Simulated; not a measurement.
A thermal frame of Si (diamond structure), cell Si64, with the crystal as the starting point [in the run: it stayed crystalline]. Method: PBE (plane waves, PAW).

| Item | Result |
|---|---|
| plane-wave cutoff | 420 eV |
| k-points | Γ only |
| spin | not polarised; no spin-orbit coupling |

A check of the k-sampling: on the last frame of the same run a denser mesh moved the PBE forces by 0.041 eV/Å rms, the static pressure by -0.49 GPa and the free energy by -100 meV/atom.

```xyz
64
Lattice="11.0902 0.0000 0.0000 0.0000 11.0902 0.0000 0.0000 0.0000 11.0902" Properties=species:S:1:pos:R:3:forces:R:3 pbc="T T T"
Si    0.1886   -0.0252    1.9839   0.719   0.318   0.737
Si    1.7758    4.2961    0.4595   0.282   0.202   1.506
Si    0.3693    2.9614   -0.9209  -0.655  -0.223   1.027
Si    1.7380    1.4121    3.4899  -0.206  -0.553  -0.707
Si    2.9684    0.2362   -0.6310   0.172   0.045  -1.108
Si    4.5306    4.2058    3.5751  -0.522  -0.498  -0.295
Si    3.1636    2.8205    2.1621  -0.375   0.539  -1.049
Si    4.5263    1.4662    0.6815  -0.757   0.975  -0.561
Si    0.1396    0.0334    7.6232  -0.111  -0.069   0.680
Si    1.3689    4.4720    6.0412   2.093  -1.931  -0.389
Si    0.3075    2.7112    4.8054  -0.201   1.216  -0.021
Si    1.4766    1.4875    8.7968   1.141  -0.486   1.317
Si    3.0784    0.0767    4.9764  -1.795  -1.676  -2.077
Si    4.4121    4.0571    8.9081  -1.275   2.620  -1.288
Si    2.8252    2.8309    7.5134   0.651   0.974  -1.050
Si    4.2946    1.3354    6.2203   0.646   1.204   2.469
Si    0.2851    5.6985    1.9705   1.557  -0.591   0.244
Si    1.7717    9.8014    0.6250  -1.163   1.355   0.197
Si    0.4116    8.5599   -0.7152  -0.852  -1.373  -0.544
Si    1.6880    7.1022    3.3570  -0.427   0.359  -0.122
Si    3.2935    5.7839   -0.6917  -0.639  -0.607  -0.796
Si    4.4866    9.8425    3.4909  -0.336  -0.520  -0.680
Si    3.0796    8.4682    1.8460   0.346   0.056   2.602
Si    4.6113    7.2230    0.7385   0.223  -1.775  -0.083
Si    0.5125    5.7634    7.6356  -3.191  -0.203  -0.034
Si    1.5547    9.8599    6.3554  -0.157   0.029  -1.704
Si    0.1360    8.4007    5.0639   2.022   0.951  -2.650
Si    1.7023    7.1070    8.9443   1.685   0.887   1.050
Si    2.9786    5.6289    4.6538   0.499   0.385   1.183
Si    4.2999    9.8200    9.0905  -0.180  -0.132  -0.277
Si    2.9728    8.5292    7.4648   1.239  -1.207   1.536
Si    4.4409    6.9786    6.2281  -0.522   0.197  -0.843
Si    5.8397    0.0972    1.9553  -0.729   0.741   2.326
Si    7.0303    4.4267    0.6405   1.358  -1.763  -0.881
Si    5.7301    2.8413   -0.9647   2.010  -0.961   2.462
Si    7.1639    1.5046    3.4189   0.278  -0.671  -0.214
Si    8.7286    0.2566   -0.8347  -1.918   0.421   0.816
Si   10.2016    4.3842    3.5023  -1.474  -1.650  -0.337
Si    8.5933    2.8628    2.0600   0.245   1.278  -0.431
Si   10.0702    1.5501    0.5456   0.131   0.407   0.843
Si    5.6636    0.0166    7.6750   0.937   0.452  -0.245
Si    7.0615    4.0163    6.1743   1.042   1.039  -0.230
Si    5.6988    2.5467    4.9282   0.564   1.535  -1.009
Si    7.2602    1.5215    8.8025   0.010   0.199   0.321
Si    8.4983    0.1210    4.8478   1.026  -0.247   0.104
Si   10.0052    4.3720    9.0041   0.538   0.843   0.016
Si    8.7122    3.0890    7.5676  -0.661  -1.513  -0.210
Si   10.0633    1.4953    6.3174  -1.485   0.272  -1.151
Si    5.8594    5.6073    2.1737  -0.496   1.143   0.359
Si    7.1037   10.0902    0.5587   2.094  -2.289  -1.404
Si    5.8447    8.4590   -0.7737   0.820   0.370  -0.364
Si    7.3189    6.9813    3.4839  -0.034  -0.099  -0.552
Si    8.6932    5.7570   -0.5991  -0.729  -0.954  -0.852
Si    9.9332    9.6019    3.4568  -0.640   1.178  -0.220
Si    8.5302    8.3827    1.8477   0.140   0.375   0.808
Si   10.1322    7.0260    0.6189  -0.450   1.630   0.051
Si    5.9152    5.5853    7.4957  -0.543  -0.206   1.086
Si    7.2364    9.8460    6.3528  -1.505  -0.062  -1.244
Si    5.8382    8.3256    4.7900   0.483   0.563   0.754
Si    7.4427    7.0338    8.9409  -1.869  -0.317   0.473
Si    8.6060    5.4955    4.9051  -0.042   0.345  -0.409
Si    9.9178    9.8325    9.1183   0.876  -0.795  -0.887
Si    8.5790    8.5226    7.6516   1.271  -0.580  -0.508
Si    9.9830    7.0145    6.1720  -1.160  -1.154   2.458
```

Question: At which temperature was this frame sampled?
A) 490 K
B) 170 K
C) 290 K
D) 830 K

Answer: D, 830 K. The rms force component is 1.05 eV/Å.
